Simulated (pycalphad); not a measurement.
All values are pycalphad results on the COST 507 light-alloy database (1999) (1 atm), not direct measurements. No gas phase is included, though pure Al would boil below 3050 K. The data set is of 1999 and partly superseded. Kinetics are ignored, which matters at the lower temperatures.

## Al-97.22W (wt.%): equilibrium cooling sequence

| T (K) | phases above | phases below |
|---|---|---|
| 1925.6 | BCC_A2 + LIQUID | AL2W + BCC_A2 |
| 1602.6 | AL2W + BCC_A2 | AL7W3 + BCC_A2 |
| 1580.0 | AL7W3 + BCC_A2 | AL77W23 + BCC_A2 |
| 1571.0 | AL77W23 + BCC_A2 | AL4W + BCC_A2 |

Changes were sought between steps of 100 K, so a narrower field can be missed. At the top of the range, 3050 K, the alloy is not yet fully liquid: it holds BCC_A2 + LIQUID.

Database names, with the compositions (at.%) that they take in these runs: AL2W: Al 67 W 33; AL4W: Al 80 W 20. BCC_A2 is bcc.
